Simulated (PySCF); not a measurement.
Gas-phase reaction: C₃H₄ (propyne) + 2 H₂O = CH₃OH + C₂H₄O (ethylene oxide)

Energies from PySCF (xtb for GFN2), thermal terms from the rigid-rotor harmonic-oscillator model, ideal gas at 1 bar. 'Table' is the NASA 1993 thermochemical table (part measured, part estimated). † marks an energy on the PBE0/def2-TZVP geometry and frequencies; other levels use their own. CCSD(T) freezes the core. 6-31G* has spherical d functions here. All species are closed-shell singlets. B3LYP is the form with VWN-RPA correlation. CCSD(T) isn't extrapolated to the basis-set limit; its ΔH°(298 K) is 4.8 kJ in def2-SVP and 36.6 kJ in def2-TZVPP. The harmonic model lacks anharmonicity and excited electronic states, which grow with temperature; levels with a mode under 35 cm⁻¹ are left out. Internal rotation in CH₃OH is treated as a harmonic vibration of one conformer, which makes the entropy rough. The table's entry may be an old estimate for C₂H₄O (ethylene oxide) (not checked at source).

| level | ΔH°(298 K), kJ | minus table | ΔG°(1200 K), kJ |
|---|---|---|---|
| table | 45.6 | - | 231.8 |
| B3LYP/6-31G* | -62.9 | -108.5 | 124.7 |
| B3LYP/def2-TZVP† | 21.2 | -24.4 | 206.2 |
| CCSD(T)/def2-SVP† | 4.8 | -40.8 | 189.8 |
| GFN2-xTB | -110.1 | -155.7 | 79.6 |
| HF/def2-TZVP† | 29.5 | -16.1 | 214.5 |
| PBE/def2-TZVP† | -4.2 | -49.8 | 180.8 |
| PBE0/def2-SVP† | -46.5 | -92.1 | 138.5 |
| r2SCAN/def2-TZVP† | -1.9 | -47.5 | 183.1 |
| ωB97X-V/def2-TZVP† | -13.7 | -59.3 | 171.3 |
